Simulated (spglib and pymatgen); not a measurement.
Space group R-3, hexagonal axes (No. 148); a = b = 5.1732 Å, c = 13.7559 Å, α = β = 90.00°, γ = 120.00°

| atom | site | symmetry | x | y | z |
|---|---|---|---|---|---|
| Cu | 3b | -3. | 0.0000 | 0.0000 | 0.5000 |
| Sn | 3a | -3. | 0.0000 | 0.0000 | 0.0000 |
| F | 18f | 1 | 0.0424 | 0.3326 | 0.0830 |

Problem. Describe the stacking of atomic layers parallel to (001) and the surface mesh of an ideal cut.

Solution. Surface mesh 5.173 Å × 5.173 Å, angle 120.0°, area 23.18 Å². The stacking repeats (up to a lateral shift) every 4.585 Å. Layers (atoms within 0.1 Å grouped), per mesh:

```
layer  height (Å)  atoms  formal charge  gap to next (Å)
-----  ----------  -----  -------------  ---------------
1            0.00     F3             -3             1.14
2            1.14     Sn             +4             1.14
3            2.28     F3             -3             1.15
4            3.43     Cu             +2             1.15
```

With formal charges Cu +2, Sn +4, F -1: every repeat unit of whole layers carries a dipole, Tasker type III (polar); the ideal cut needs charge compensation.

Coordinates from mp-13906 of the Materials Project (computed, not measured). Analysis: spglib and pymatgen, 0.01 Å.
